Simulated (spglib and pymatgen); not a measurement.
Space group Pnnm (No. 58); a = 4.510 Å, b = 5.250 Å, c = 2.997 Å, α = β = γ = 90.00°

```
atom  site  symmetry       x       y       z
----  ----  --------  ------  ------  ------
Fe      2d     ..2/m  0.5000  0.0000  0.0000
B       4g       ..m  0.3375  0.3729  0.0000
B       4g       ..m  0.2480  0.1874  0.5000
```

Question: Expand the sites to the full conventional cell.

Answer: 10 atoms, in fractional coordinates:

```
atom       x       y       z
----  ------  ------  ------
Fe    0.0000  0.5000  0.5000
Fe    0.5000  0.0000  0.0000
B     0.1625  0.8729  0.5000
B     0.3375  0.3729  0.0000
B     0.6625  0.6271  0.0000
B     0.8375  0.1271  0.5000
B     0.2480  0.1874  0.5000
B     0.2520  0.6874  0.0000
B     0.7480  0.3126  0.0000
B     0.7520  0.8126  0.5000
```

Structure: Materials Project mp-1079437, relaxed with DFT. Analysis: spglib and pymatgen, 0.01 Å.
